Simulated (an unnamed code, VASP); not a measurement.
# Cross-check of Be2SnCl between VASP and the unnamed code

Wanted: the spread between two codes on one cell, functional and k mesh. The cell is invented: other elements were put on sites of a known structure type. It may not be a known or stable phase. The cell comes out of the VASP series on this material, whose earlier steps may have relaxed, scaled or displaced it; both programs get it as it stands.

Calculated with the unnamed code; plane waves, with VASP 6.6.1 beside it; relaxation of cell and atoms at r2SCAN.

## Step 1: The starting structure

Symmetry: R-3m, No. 166, trigonal system. Conventional cell: a = 3.516 Å, b = 3.516 Å, c = 19.494 Å, α = 90.00°, β = 90.00°, γ = 120.00°. Be has 3 Sn at 2.54 Å nearest. Nearest to Sn lie 6 Be at 2.54 Å. Cl has 6 Be at 2.66 Å nearest. Farther neighbours and most contacts between anions are not listed.

## Step 2: unnamed code: relaxation of cell and atoms, r2SCAN

The unnamed code runs on its default PAW (the set named soft_2) files.

The relaxed volume is the usual yardstick between codes: its relative difference is about their pressure difference at one cell divided by the bulk modulus.

input.yaml

```yaml
crystal:
  lattice:
    - [1.7581452216, 1.0150656199, 6.4978574607]
    - [-1.7581452216, 1.0150656199, 6.4978574607]
    - [0.0, -2.0301312295, 6.4978574606]
  atoms:
    - { symbol: Be, position: [0.2451436169, 0.2451436169, 0.2451436169] }
    - { symbol: Be, position: [0.7548563831, 0.7548563831, 0.7548563831] }
    - { symbol: Sn, position: [0.5, 0.5, 0.5] }
    - { symbol: Cl, position: [0.0, 0.0, 0.0] }
hamiltonian:
  xc: r2scan
  pseudopotentials: { kind: paw }
kpoints:
  mp_grid: { grid: [7, 7, 7] }
scf:
  occupations: { method: fermi_dirac, width: 0.05 }
relax:
  f_tol: 0.01
  max_steps: 60
  cell: { stress_tol: 0.05 }
output:
  forces: true
  stress: true
```

The run is started by

```sh
> dft run input.yaml --threads 4 --pin off --max-ram 9216MiB --backend cpu --events-out ev --progress --plain --runs-dir out
```

Numbers of over 12 decimals in the logs are rounded to 6 here.

The program printed:

```text
basis.fft_grid_basis auto: the FFT boxes are laid along the combinations [[1, 0, -1], [0, 1, -1], [0, 0, 1]] of the cell's own vectors, 3.516, 3.516 and 6.808 Å long. The dense box has 27×27×50 points. Along the cell's own vectors, as sized, it would have 50×50×50, 3.43 times as many. Of the 12 symmetry operations that the crystal satisfies within crystal.symmetry.tolerance (time reversal apart; of a slab, those that [...]
Engine: dft, aarch64-unknown-linux-gnu
Pseudopotentials: kind: paw
Pseudopotential: Be, paw, valence charge 2, recommended cutoff 500 eV (meta_gga), Be.paw
Pseudopotential: Sn, paw, valence charge 14, recommended cutoff 500 eV (meta_gga), Sn.paw
Pseudopotential: Cl, paw, valence charge 7, recommended cutoff 500 eV (meta_gga), Cl.paw
Functional definition: r2SCAN
  parameter k0 = 0.174
  parameter k1 = 0.065
  parameter a1 = 4.9479
  exchange = r2scan_x(k0 = k0, k1 = k1, a1 = a1)
  correlation = r2scan_c
Crystal: 4 atoms, lattice volume = 69.578 Å³
Basis set: ecut = 500 eV, 1757 PW (Γ), FFT grids on a1−a3, a2−a3, a3, exchange–correlation on 108×108×200 points (64 copies of the dense FFT grid, shifted against one another)
Bands: 17, of which v1, the nominal top of the filled ones, is band 13 counted from 1 (12 counted from 0)
Symmetry: 12 space group operations
Space group: R-3m (ITA 166), of the structure as read, at distance tolerance 4.1e-5 Å
k-points: 44 of 343
Non-local potential: Be, projectors of the file, l = 0: 2, l = 1: 2, l = 2: 1
Non-local potential: Sn, projectors of the file, l = 0: 2, l = 1: 2, l = 2: 2, l = 3: 2
Non-local potential: Cl, projectors of the file, l = 0: 2, l = 1: 2, l = 2: 2
PAW form: soft (Blöchl's): semilocal exchange-correlation on the pseudo side does not see the compensation charge
PAW frozen core: Be, regenerated for the run's functional (the file was generated under x = pbe(κ = 0.804, μ = 0.219515), c = pbe(β = 0.066725))
PAW frozen core: Sn, regenerated for the run's functional (the file was generated under x = pbe(κ = 0.804, μ = 0.219515), c = pbe(β = 0.066725))
PAW frozen core: Cl, regenerated for the run's functional (the file was generated under x = pbe(κ = 0.804, μ = 0.219515), c = pbe(β = 0.066725))
PAW one-centre angular grid: Be, 302 points (default); XC on 255 of its mesh's 2635 points in the sphere
PAW one-centre angular grid: Sn, 590 points (default); XC on 249 of its mesh's 2787 points in the sphere
PAW one-centre angular grid: Cl, 302 points (default); XC on 160 Gauss nodes
Initial density: superposition of atomic densities (neutral atoms: chi_scale 0, normalization atom), corrected by the library's trained network
Initial wavefunctions: pseudopotential atomic-orbital guess
Functional: x = r2scan, c = r2scan; τ floored in thin density (d = 2e-4 eV/Å³)
SCF iter   1: F=—  HF=-7307.615123 eV  |F-HF|=—  |Δ(HF+E_count)|=         —  Δρ=5.55e-3  dr2=2.48e-2  dr2_τ=1.97e-2  ethr=1.77e-3  ⟨swp⟩=7.1  Hψ=4136  notcnv=0
preconditioner: auto → none  [insulator: Δε(μ)=0.132 eV  Ē_g=8.089 eV  σ=0.050 eV  W_gap=0.53  n_scr=16 (ndim 8)  ℏωp=16.1 eV  f_vac=0.000  D(μ)=1.08/eV (n_scr^D=2)  ε∞_Penn≈4.9]
SCF iter   2: F=—  HF=-7307.677332 eV  |F-HF|=—  |Δ(HF+E_count)|=   6.22e-2  Δρ=2.52e-3  dr2=4.17e-3  dr2_τ=1.01e-4  ethr=9.93e-5  ⟨swp⟩=2.2  Hψ=1826  notcnv=0  defer=10
SCF iter   3: F=—  HF=-7307.678861 eV  |F-HF|=—  |Δ(HF+E_count)|=   1.53e-3  Δρ=1.21e-3  dr2=9.60e-4  dr2_τ=3.96e-5  ethr=1.67e-5  ⟨swp⟩=3.0  Hψ=1306  notcnv=0  defer=10
SCF iter   4: F=—  HF=-7307.679604 eV  |F-HF|=—  |Δ(HF+E_count)|=   7.43e-4  Δρ=3.97e-4  dr2=3.28e-4  dr2_τ=1.35e-5  ethr=3.84e-6  ⟨swp⟩=2.0  Hψ=1014  notcnv=0  defer=10
SCF iter   5: F=—  HF=-7307.679517 eV  |F-HF|=—  |Δ(HF+E_count)|=   8.68e-5  Δρ=9.59e-5  dr2=4.01e-6  dr2_τ=1.34e-7  ethr=1.31e-6  ⟨swp⟩=2.0  Hψ=931  notcnv=0  defer=10
SCF iter   6: F=—  HF=-7307.679523 eV  |F-HF|=—  |Δ(HF+E_count)|=   5.59e-6  Δρ=2.02e-5  dr2=3.31e-7  dr2_τ=4.03e-9  ethr=1.60e-8  ⟨swp⟩=2.2  Hψ=1254  notcnv=0  defer=10
SCF iter   7: F=-7307.679523 eV  HF=-7307.679523 eV  |F-HF|=1.28e-8  |Δ(HF+E_count)|=   3.36e-7  Δρ=5.08e-6  dr2=2.68e-8  dr2_τ=2.58e-9  ethr=4.00e-10  ⟨swp⟩=5.0  Hψ=2482  notcnv=0
SCF 1 converged in 7 iterations: F = -7307.679523 eV  dr2 = 2.68e-8
  greatest PAW one-centre occupation: 0.990 electrons in one spin orbital (limit 2), on the Sn atom at site 2 (counted from 0), in its partial waves of l = 2
relax step   1: F+E_penalty+E_count = -7307.67952328 eV  Δ(F+E_penalty+E_count) = +0.000e0 eV  max|allowed force component| = 1.552e-1 eV/Å  Δτ_max = 0.0000 Å  P = +0.030 GPa  Ω = 69.578 Å³  (7 SCF iters, dr2 threshold 1.00e-7 eV, accepted)
[...]
relax step   2: F+E_penalty+E_count = -7307.68202125 eV  Δ(F+E_penalty+E_count) = -2.498e-3 eV  max|allowed force component| = 8.952e-2 eV/Å  Δτ_max = 0.0446 Å  P = -0.287 GPa  Ω = 68.950 Å³  energy of the carried Pulay correction = +3.183e-5 eV  (6 SCF iters, dr2 threshold 4.00e-7 eV, accepted)
[...]
relax step   3: F+E_penalty+E_count = -7307.68854110 eV  Δ(F+E_penalty+E_count) = -6.520e-3 eV  max|allowed force component| = 1.136e-2 eV/Å  Δτ_max = 0.0149 Å  P = -0.057 GPa  Ω = 69.039 Å³  energy of the carried Pulay correction = +2.732e-5 eV  (5 SCF iters, dr2 threshold 4.00e-7 eV, accepted)
[...]
relax step   4: F+E_penalty+E_count = -7307.68856978 eV  Δ(F+E_penalty+E_count) = -2.868e-5 eV  max|allowed force component| = 2.794e-3 eV/Å  Δτ_max = 0.0021 Å  P = +0.011 GPa  Ω = 68.997 Å³  energy of the carried Pulay correction = +2.947e-5 eV  (5 SCF iters, dr2 threshold 1.61e-8 eV, accepted)
[...]
relax step   5: F+E_penalty+E_count = -7307.68855029 eV  Δ(F+E_penalty+E_count) = +1.949e-5 eV  max|allowed force component| = 2.773e-3 eV/Å  Δτ_max = 0.0000 Å  P = +0.011 GPa  Ω = 68.997 Å³  stress off target by 2.13e-2 GPa  SCF on the basis re-selected at this cell (its energy is not comparable with the rows above)  (5 SCF iters)
basis re-selected at this cell: Δ(F+E_penalty+E_count) = +1.949e-5 eV, ΔP = -0.000 GPa vs the last step (what re-selecting the basis moved, of the pressure what is left beyond the Pulay correction that the steps carried, after the strain that the cell walked since its last selection, with what the two solves' SCF thresholds leave and, on support functions, any second-order correction that the steps lacked; it is no measure of the basis error at this ecutwfc). The dense FFT grid was sized anew with the basis: this SCF ran on 27×27×54 points, the steps before it on 27×27×50, so part of this shift can come from that change (see relax.cell in the input reference). [rest of the remark cut]
SCF converged after 5 iterations
Free energy (F): -7307.688550 eV
Harris-Foulkes:  -7307.688550 eV  (|F-HF|=1.82e-12)
Internal energy: -7307.680520 eV  (E = F + TS)
E sigma→0 (E₀):  -7307.684535 eV
Entropy (-TS):   -0.008030 eV (-2.008 meV/atom)
Fermi energy:    8.750155 eV
--- Per-component energies (eV) ---
  E_band       = -112.794276
  E_kinetic    = 381.535261
  E_local      = -1357.999395  (includes V_loc(G=0)·N_el)
  E_nonlocal   = 4.707048
  E_hartree    = 743.471767
  E_xc         = -513.346605
  E_vxc        = -279.553180  (∫ρ·V_xc dr)
  E_paw        = -4948.610644  (= ΣΔE_a)
  E_vpaw       = -363.736768  (= ΣTr[D̂ρ^β])
  E_aug_tail   = 0.000037  (compensation charges beyond the density's cutoff)
  E_vtau       = 15.309200  (kinetic-family band-sum trace: ∫τ·v_τ [+ j·A + Jᵃ·Aᵃ] dr)
  E_ewald      = -1618.012848
  E_core_change = 0.574859  (= ΣΔE_core)
  E_smearing   = -0.008030  (= −TS)
  E_closure    = 0.000000  (closes the sum)
  Σ components = -7307.688550   (vs F -7307.688550, Δ=0.00e0)
--- Forces (eV/Å), atoms counted from 1 ---
  atom   1  Be     0.00000000     0.00000000     0.00277324
  atom   2  Be    -0.00000000    -0.00000000    -0.00277324
  atom   3  Sn    -0.00000000     0.00000000     0.00000000
  atom   4  Cl    -0.00000000    -0.00000000     0.00000000
  max |Σ_I F_I| component: 9.25e-18 eV/Å
--- Stress (GPa, compression-positive) ---
        0.021307      -0.000000      -0.000000
       -0.000000       0.021307      -0.000000
       -0.000000      -0.000000      -0.008672
  P = ⅓ Tr σ = 0.0113 GPa (0.113 kbar)
--- Relaxed structure (4 steps of the walk, 4 accepted, 1 SCFs on fresh bases) ---
  F+E_penalty+E_count = -7307.68855029 eV   max|allowed force component| = 2.773e-3 eV/Å   (the final SCF, on the basis selected at the relaxed cell)
  cell:  # Å, volume = 68.9967 Å³
    - [1.741916, 1.005696, 6.564223]
    - [-1.741916, 1.005696, 6.564223]
    - [0, -2.011391, 6.564223]
  atoms:
    - { symbol: Be, position: [0.246558, 0.246558, 0.246558] }
    - { symbol: Be, position: [0.753442, 0.753442, 0.753442] }
    - { symbol: Sn, position: [0.500000, 0.500000, 0.5] }
    - { symbol: Cl, position: [0, 0, 0] }
```

It took 7.7 s on 4 threads of Arm Neoverse V2, shared host; peak memory 0.59 GiB.

## Step 3: VASP: relaxation of cell and atoms, r2SCAN

The same cell, functional, mesh and smearing now go to VASP, with its own data sets and cutoff.

Lines of VASP's logs that name or quote its potential files are left out.

INCAR

```
SYSTEM = Be2SnCl
PREC = Accurate
ENCUT = 400
EDIFF = 1E-06
NELM = 100
ISMEAR = -1
SIGMA = 0.05
LREAL = .FALSE.
ALGO = Normal
METAGGA = R2SCAN
LASPH = .TRUE.
NBANDS = 18
LORBIT = 11
LWAVE = .FALSE.
LCHARG = .FALSE.
KPAR = 2
IBRION = 2
NSW = 60
ISIF = 3
EDIFFG = -0.01
```

POSCAR

```
Be2SnCl
1.0
    1.7581452216      1.0150656199      6.4978574607
   -1.7581452216      1.0150656199      6.4978574607
    0.0000000000     -2.0301312295      6.4978574606
Be Sn Cl
2 1 1
Direct
    0.2451436169      0.2451436169      0.2451436169
    0.7548563831      0.7548563831      0.7548563831
    0.5000000000      0.5000000000      0.5000000000
    0.0000000000      0.0000000000      0.0000000000
```

KPOINTS

```
Automatic mesh
0
Gamma
7 7 7
0 0 0
```

The projector-augmented-wave data sets are Be, Sn_d and Cl (PBE family, release 64).

The run is started by

```sh
> mpirun -np 2 vasp_std
```

The program printed:

```text
[banner, memory and clock lines left out]
running    2 mpi-ranks, on    1 nodes
 distrk:  each k-point on    1 cores,    2 groups
 distr:  one band on    1 cores,    1 groups

 POSCAR found type information on POSCAR BeSnCl
 POSCAR found :  3 types and       4 ions
|                                                                             |
|               ----> ADVICE to this user running VASP <----                  |
|                                                                             |
|     You enforced a specific xc type in the INCAR file but a different       |
|     [... a line on the potential file left out ...]
|     I HOPE YOU KNOW WHAT YOU ARE DOING!                                     |
|                                                                             |

 LDA part: xc-table for (None), standard interpolation
 POSCAR, INCAR and KPOINTS ok, starting setup
 FFT: planning ... GRIDC
 FFT: planning ... GRID_SOFT
 FFT: planning ... GRID
 WAVECAR not read
 entering main loop
       N       E                     dE             d eps       ncg     rms          rms(c)
DAV:   1     0.123614998613E+03    0.12361E+03   -0.10549E+04  1608   0.138E+03
DAV:   2    -0.255719971596E+02   -0.14919E+03   -0.14523E+03  1684   0.338E+02
DAV:   3    -0.424357513780E+02   -0.16864E+02   -0.16671E+02  2062   0.106E+02
DAV:   4    -0.429584442915E+02   -0.52269E+00   -0.51992E+00  1952   0.197E+01
DAV:   5    -0.429698234291E+02   -0.11379E-01   -0.11374E-01  2250   0.308E+00    0.639E+00
DAV:   6    -0.382887419121E+02    0.46811E+01   -0.10565E+00  1974   0.126E+01    0.387E+00
DAV:   7    -0.382784401847E+02    0.10302E-01   -0.30151E-01  2090   0.339E+00    0.111E+00
DAV:   8    -0.382903281514E+02   -0.11888E-01   -0.53697E-02  1922   0.177E+00    0.314E-01
DAV:   9    -0.382910952225E+02   -0.76707E-03   -0.46340E-03  2070   0.739E-01    0.836E-02
DAV:  10    -0.382911557751E+02   -0.60553E-04   -0.35703E-04  1964   0.191E-01    0.477E-02
DAV:  11    -0.382912222397E+02   -0.66465E-04   -0.12181E-04  1696   0.950E-02    0.118E-02
DAV:  12    -0.382912223132E+02   -0.73457E-07   -0.65222E-06  2162   0.261E-02
   1 F= -.38291222E+02 E0= -.38286659E+02  d E =-.382912E+02
[...]
2 F= -.38296787E+02 E0= -.38292662E+02  d E =-.556427E-02
[...]
3 F= -.38298781E+02 E0= -.38294677E+02  d E =-.755828E-02
[...]
4 F= -.38299512E+02 E0= -.38295415E+02  d E =-.731606E-03
[...]
5 F= -.38299610E+02 E0= -.38295519E+02  d E =-.829096E-03
 curvature:  -1.12 expect dE=-0.374E-03 dE for cont linesearch -0.186E-05
 trial: gam= 0.43803 g(F)=  0.140E-03 g(S)=  0.193E-03 ort =-0.409E-04 (trialstep = 0.138E+01)
 search vector abs. value=  0.490E-03
 bond charge predicted
       N       E                     dE             d eps       ncg     rms          rms(c)
DAV:   1    -0.383000525134E+02   -0.44321E-03   -0.11396E-02  1610   0.959E-01    0.885E-02
DAV:   2    -0.382999302450E+02    0.12227E-03   -0.48626E-04  2114   0.244E-01    0.516E-02
DAV:   3    -0.382998681194E+02    0.62126E-04   -0.11681E-04  2096   0.144E-01    0.140E-02
DAV:   4    -0.382998652830E+02    0.28364E-05   -0.14381E-05  1968   0.306E-02    0.619E-03
DAV:   5    -0.382998639748E+02    0.13083E-05   -0.18524E-06  1326   0.143E-02    0.213E-03
DAV:   6    -0.382998639003E+02    0.74443E-07   -0.34093E-07   868   0.490E-03
   6 F= -.38299864E+02 E0= -.38295811E+02  d E =-.254208E-03
 trial-energy change:   -0.000254  1 .order   -0.000257   -0.000434   -0.000081
 step:   1.6899(harm=  1.6899)  dis= 0.00555  next Energy=   -38.299876 (dE=-0.266E-03)
 reached required accuracy - stopping structural energy minimisation
```

Parts of OUTCAR (step 3):

```text
ion  position               nearest neighbor table
   1  0.245  0.245  0.245-   3 2.54   3 2.54   3 2.54
   2  0.755  0.755  0.755-   3 2.54   3 2.54   3 2.54
   3  0.500  0.500  0.500-   1 2.54   2 2.54   1 2.54   1 2.54   2 2.54   2 2.54
   4  0.000  0.000  0.000-

  LATTYP: Found a trigonal (rhomboedric) cell.
 ALAT       =     6.8076122402
 COS(alpha) =     0.8666018325

 Subroutine GETGRP returns: Found 12 space group operations
 (whereof 12 operations were pure point group operations)

The static configuration has the point symmetry D_3d.

 Found     44 irreducible k-points:

   k-points           NKPTS =     44   k-points in BZ     NKDIM =     44   number of bands    NBANDS=     18

   dimension x,y,z NGX =    48 NGY =   48 NGZ =   48
   dimension x,y,z NGXF=    96 NGYF=   96 NGZF=   96

   ENCUT  =  400.0 eV  29.40 Ry    5.42 a.u.  11.10 11.10 11.10*2*pi/ulx,y,z

   NELECT =      25.0000    total number of electrons

 k-points in reciprocal lattice and weights: Automatic mesh
   0.00000000  0.00000000  0.00000000       0.003
   0.14285714  0.00000000  0.00000000       0.017
   0.28571429 -0.00000000  0.00000000       0.017
   0.42857143  0.00000000  0.00000000       0.017
   0.14285714  0.14285714  0.00000000       0.017
   0.28571429  0.14285714  0.00000000       0.035
   0.42857143  0.14285714 -0.00000000       0.035
  -0.42857143  0.14285714 -0.00000000       0.035
  -0.28571429  0.14285714  0.00000000       0.035
[...]
0.42857143  0.42857143  0.42857143       0.006
  -0.42857143  0.42857143  0.42857143       0.017

 average (electrostatic) potential at core
       1 -35.5414       2 -35.5414       3-105.4764       4 -94.4547

 E-fermi :   6.9862

 k-point     1 :       0.0000    0.0000    0.0000
  band No.  band energies     occupation
    ...
      8      -1.5732      2.00000
      9       2.0656      2.00000
     10       2.0656      2.00000
     11       3.7722      2.00000
     12       6.9993      0.87037
     13      10.4013      0.00000
     14      10.4013      0.00000
     15      10.6726      0.00000
     16      10.6726      0.00000
     17      12.2347      0.00000
    ...

 k-point     2 :       0.1429    0.0000    0.0000
  band No.  band energies     occupation
    ...
      7      -3.9658      2.00000
      8      -1.3092      2.00000
      9       1.2610      2.00000
     10       1.9087      2.00000
     11       3.8540      2.00000
     12       7.7238      0.00000
     13       7.9628      0.00000
     14       9.0924      0.00000
     15      10.5692      0.00000
     16      11.2902      0.00000
    ...

 k-point     3 :       0.2857   -0.0000    0.0000
  band No.  band energies     occupation
    ...
      8      -0.6243      2.00000
      9      -0.0371      2.00000
     10       1.5870      2.00000
     11       3.7828      2.00000
     12       4.9216      2.00000
     13       7.7978      0.00000
     14       8.3697      0.00000
     15       8.9355      0.00000
     16      10.5734      0.00000
     17      11.5689      0.00000
    ...

  Total        0.0265222      0.0265222      0.0307896      0.0000000      0.0000000      0.0000000
  in kB        0.6164459      0.6164459      0.7156300      0.0000000      0.0000000      0.0000000
  external PRESSURE =       0.6495073 kB  Pullay stress =       0.0000000 kB

  energy-cutoff  :      400.00
  volume of cell :       68.93
      direct lattice vectors                 reciprocal lattice vectors
     1.741844281  1.005654267  6.558680045     0.287052066  0.165729588  0.050823234
    -1.741844281  1.005654267  6.558680045    -0.287052066  0.165729588  0.050823234
     0.000000000 -2.011308525  6.558680045     0.000000000 -0.331459176  0.050823235

 POSITION                                       TOTAL-FORCE (eV/Angst)
 -----------------------------------------------------------------------------------
      0.00000      0.00000      4.84987         0.000000      0.000000      0.007125
      0.00000      0.00000     14.82617         0.000000     -0.000000     -0.007125
      0.00000      0.00000      9.83802         0.000000     -0.000000     -0.000000
      0.00000      0.00000     19.67604         0.000000     -0.000000     -0.000000
 -----------------------------------------------------------------------------------
    total drift:                                0.000000      0.000000     -0.000000

  FREE ENERGIE OF THE ION-ELECTRON SYSTEM (eV)
  ---------------------------------------------------
  free  energy   TOTEN  =       -38.2998639003 eV

  energy  without entropy=      -38.2917578416  energy(sigma->0) =      -38.29581087

 reached required accuracy - stopping structural energy minimisation

 total charge
# of ion       s       p       d       tot
------------------------------------------
    1        0.389   0.375   0.000   0.764
    2        0.389   0.375   0.000   0.764
    3        1.140   1.393   9.982  12.515
    4        1.617   3.507   0.000   5.123
--------------------------------------------------
tot          3.535   5.649   9.982  19.166

[... 3 further parts left out ...]
```

The run keeps the 12 symmetry operations of its start, so it cannot find a distortion of lower symmetry.

## Step 4: Side by side

Known differences besides the PAW data sets themselves: VASP keeps PBE cores, the unnamed code makes them for the functional; both relaxations stop at a tolerance, which leaves soft axes loose, and VASP keeps its plane-wave basis; the cutoff is 500 eV in the unnamed code and 400 eV in VASP; the unnamed code adds a Pulay correction to the stress that steers its cell, VASP none. Total energies have different zeros and are not compared.

Compared:

```
                                         quantity  unnamed  VASP  difference
                                      volume (Å³)   69.00  68.93     +0.09 %
edge a after relaxation, in the typed setting (Å)   6.865  6.860     +0.08 %
```

The walks stopped with 0.01 GPa left in the unnamed code and 0.06 GPa in VASP; each walk ends within a tolerance, so the volume difference is uncertain by about these residues over the bulk modulus, most in soft cells.

## Step 5: Summary of results

| Quantity | Value |
| --- | --- |
| difference in volume (relaxation of cell and atoms, r2SCAN) | 0.093 % |

The difference in volume is 0.093 % (relaxation of cell and atoms, r2SCAN), within the 1.2 % picked in this series as the mark of a large difference, as far as the stopping tolerances let one tell. Differences of this kind measure data sets and numerical settings, not the functional's error against experiment.

[Lines on the potential files, build, host, timing and source positions are cut from VASP's logs without a mark.]

[Logs are printed without paths, hosts, clocks, repeated set-up lines and the standing remarks that a program may print on its own settings, such as how far it seeks lower states.]

[Hosts, paths, dates, database ids (printed as entryN), source tags and the programs' standing remarks are cut or masked in the printed files.]
